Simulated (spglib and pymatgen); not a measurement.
**LiIn in Fd-3m**

Space group Fd-3m, origin choice 1 (No. 227); a = 6.8150 Å, b = 6.8150 Å, c = 6.8150 Å, α = 90.00°, β = 90.00°, γ = 90.00°

| atom | site | symmetry | x | y | z |
|---|---|---|---|---|---|
| Li | 8a | -43m | 0.0000 | 0.0000 | 0.0000 |
| In | 8b | -43m | 0.5000 | 0.5000 | 0.5000 |

In the conventional cell, repeated periodically, the In atom at (0.5000, 0.5000, 0.5000) of the first cell is removed; no atom relaxes.

**Question.** Which space group has the crystal after this change?

**Answer.** Cubic, point group -43m (order 24, from 48), Pearson symbol cP15. Sites in one of the equivalent settings:

Space group P-43m (No. 215); a = 6.815 Å, b = 6.815 Å, c = 6.815 Å, α = 90.00°, β = 90.00°, γ = 90.00°

```tsv
atom	site	symmetry	x	y	z
Li	3c	-42.m	0.0000	0.5000	0.5000
Li	4e	.3m	0.2500	0.2500	0.2500
In	3d	-42.m	0.0000	0.0000	0.5000
In	4e	.3m	0.7500	0.7500	0.7500
Li	1a	-43m	0.0000	0.0000	0.0000
```

Coordinates from mp-22460 of the Materials Project (computed, not measured). Analysis: spglib and pymatgen, 0.01 Å.
